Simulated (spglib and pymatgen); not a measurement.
A powder of Zr6Al16Ru7 is cubic.

Simulated powder pattern, Cu Kα, λ = 1.54184 Å (kinematic, ideal powder, no thermal factors, no anomalous dispersion; the 18 strongest lines at most, above 1 %, up to 2θ = 90°):

```
2θ (°)  I/Imax (%)
------  ----------
20.43           12
25.10          7.5
29.06           52
31.73           18
35.79           22
38.04           33
41.56          100
49.16           14
51.51           10
57.60           13
60.23           11
61.77          7.2
64.30           10
68.24           13
75.83           16
77.22          7.9
80.89          9.0
81.35          8.9
```

### Question
Assign Miller indices and find the cell.

### Answer
Centring F, a = b = c = 12.293 Å, α = β = γ = 90.00°. Lines: 20.43° (220), 25.10° (222), 29.06° (400), 31.73° (331), 35.79° (422), 38.04° (333)+(511), 41.56° (440), 49.16° (622), 51.51° (444), 57.60° (731)+(553), 60.23° (800), 61.77° (733), 64.30° (822)+(660), 68.24° (840), 75.83° (844), 77.22° (933)+(771), 80.89° (773)+(951), 81.35° (666)+(10 2 2). The structure behind the pattern has space group Fm-3m (No. 225); the lines alone need not fix it.

Coordinates from mp-866136 of the Materials Project (computed, not measured). Worked out with spglib and pymatgen to 0.01 Å.
